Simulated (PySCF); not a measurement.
Precursor series Cd N(CH3)2-Br. Isolated molecules, 0 K electronic values unless said otherwise. One relaxed conformer stands for each flexible species; it need not be the lowest.

The charge on the central atom (Mulliken) from two functionals at the same geometries (TPSS-D3(BJ)/def2-SVP), both in PySCF: PBE-D3(BJ)/def2-TZVP and TPSSh-D3(BJ)/def2-TZVP. 

```tsv
species	PBE-D3(BJ)/def2-TZVP (e)	TPSSh-D3(BJ)/def2-TZVP (e)
0 of 2 N(CH3)2 replaced by Br ([Cd(N(CH3)2)2])	0.50	0.59
1 of 2 N(CH3)2 replaced by Br ([Cd(N(CH3)2)(Br)])	0.58	0.66
2 of 2 N(CH3)2 replaced by Br ([Cd(Br)2])	0.66	0.73
```

Over these rows, drawn at random from the members with no instability flagged (it was tested for open shells, ions and some series alone), PBE minus TPSSh-D3(BJ): mean -0.08 e, from -0.09 e to -0.08 e.
